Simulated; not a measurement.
C2H6BBr, SMILES CCBBr.

The structure is a stationary point at PBE0-D3(BJ)/def2-SVP. One conformer was computed; it need not be the lowest.

Two levels are set side by side: PBE/def2-SVPD and PBE0/def2-SVPD. Energy differences of separate SCF runs at the same geometry; the states with an electron removed or added have multiplicity 2 and 2. Differences are taken from unrounded values.

```tsv
quantity	PBE0	PBE	PBE minus PBE0
vertical ionisation energy (eV)	10.18	9.80	-0.38
vertical singlet–triplet gap (eV)	4.55	4.22	-0.33
```
